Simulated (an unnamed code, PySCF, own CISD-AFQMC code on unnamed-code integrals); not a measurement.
H2BO, SMILES `B[O+]` (excited triplet) (charge 1, multiplicity 3). This triplet is an excited state, 2.14 eV above the relaxed singlet at the level B3LYP-D3(BJ)/def2-TZVP (PySCF).

Cartesian coordinates (Å):
```xyz
4

B     -0.0131     0.0004     0.0000
O      1.3675    -0.0471     0.0022
H     -0.7129    -1.0122    -0.0022
H     -0.6416     1.0588     0.0000
```
Charge +1, spin multiplicity 3.

Frozen-core correlation energies in cc-pVDZ at a geometry from B3LYP-D3(BJ)/def2-TZVP, on an HF energy of -100.27746 Ha (<S^2> = 2.03). Wave-function levels are from the unnamed code, the walk from an own CISD-AFQMC code on the unnamed code integrals (time step 0.005/Ha, trial state from CCSD amplitudes, largest double 0.06).

```
level     correlation energy (mHa)
--------  ------------------------
MP2                         -186.1
CCSD                        -227.0
CCSD(T)                     -231.9
CCSDT(Q)                    -233.5
```

### Question
What correlation energy does phaseless AFQMC give, and where does it lie among these levels?

### Answer
-233.0 ± 0.3 mHa (one standard error). AFQMC minus each level: MP2 -46.9 mHa, CCSD -6.1 mHa, CCSD(T) -1.1 mHa, CCSDT(Q) +0.5 mHa.
